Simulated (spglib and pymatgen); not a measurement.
Simulated powder pattern, Co Kα, λ = 1.79026 Å (kinematic, ideal powder, no thermal factors, no anomalous dispersion; the 14 strongest lines at most, above 1 %, up to 2θ = 90°):

```
2θ (°)  I/Imax (%)
------  ----------
24.48           47
35.61           61
47.86           60
50.18          4.9
50.72          100
54.48           21
70.01           19
71.86          6.5
74.13           10
75.41          8.1
79.00          6.7
81.09           11
```

Question: Which structure gives this pattern?
A. AlNi, Pm-3m (No. 221), a = b = c = 2.8597 Å, α = β = γ = 90.00°
B. SiRu, Pm-3m (No. 221), a = b = c = 2.9161 Å, α = β = γ = 90.00°
C. Al2Ru, I4/mmm (No. 139), a = b = 3.1208 Å, c = 8.4436 Å, α = β = γ = 90.00°
D. Al2Ru, Fddd, origin choice 1 (No. 70), a = 4.7050 Å, b = 7.9797 Å, c = 8.7830 Å, α = β = γ = 90.00°

Answer: C, Al2Ru, I4/mmm (No. 139), a = b = 3.1208 Å, c = 8.4436 Å, α = β = γ = 90.00°

Other candidates: Al2Ru, DFT-relaxed, Materials Project mp-10910; SiRu, DFT-relaxed, Materials Project mp-381; AlNi, DFT-relaxed, Materials Project mp-1487.

Structure: Materials Project mp-1009834, relaxed with DFT. Analysis: spglib and pymatgen, 0.01 Å.
